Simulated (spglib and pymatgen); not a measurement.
Space group I4/m (No. 87); a = b = 10.198 Å, c = 3.758 Å, α = β = γ = 90.00°

```json
[
 {"atom": "Ti", "site": "2a", "symmetry": "4/m..", "x": "0.0000", "y": "0.0000", "z": "0.0000"},
 {"atom": "Ti", "site": "8h", "symmetry": "m..", "x": "0.3139", "y": "0.3790", "z": "0.0000"},
 {"atom": "Te", "site": "8h", "symmetry": "m..", "x": "0.0601", "y": "0.2778", "z": "0.0000"}
]
```

All Ti atoms are moved by 0.15 Å along [111], the rest is kept.

**Question.** What space group results, and how do the sites split?

**Answer.** Triclinic, point group 1 (order 1, from 8), Pearson symbol aP9. Sites in one of the equivalent settings:

Space group P1 (No. 1); a = 3.758 Å, b = 7.452 Å, c = 7.452 Å, α = 86.35°, β = 75.40°, γ = 75.40°

```json
[
 {"atom": "Ti", "site": "1a", "symmetry": "1", "x": "0.0000", "y": "0.0201", "z": "0.0000"},
 {"atom": "Ti", "site": "1a", "symmetry": "1", "x": "0.6861", "y": "0.9550", "z": "0.6929"},
 {"atom": "Ti", "site": "1a", "symmetry": "1", "x": "0.3139", "y": "0.0853", "z": "0.3071"},
 {"atom": "Ti", "site": "1a", "symmetry": "1", "x": "0.3790", "y": "0.3272", "z": "0.9348"},
 {"atom": "Ti", "site": "1a", "symmetry": "1", "x": "0.6210", "y": "0.7130", "z": "0.0652"},
 {"atom": "Te", "site": "1a", "symmetry": "1", "x": "0.9399", "y": "0.7822", "z": "0.3379"},
 {"atom": "Te", "site": "1a", "symmetry": "1", "x": "0.0601", "y": "0.2178", "z": "0.6621"},
 {"atom": "Te", "site": "1a", "symmetry": "1", "x": "0.2778", "y": "0.6621", "z": "0.7822"},
 {"atom": "Te", "site": "1a", "symmetry": "1", "x": "0.7222", "y": "0.3379", "z": "0.2178"}
]
```

Structure: Materials Project mp-7498, relaxed with DFT. Worked out with spglib and pymatgen to 0.01 Å.
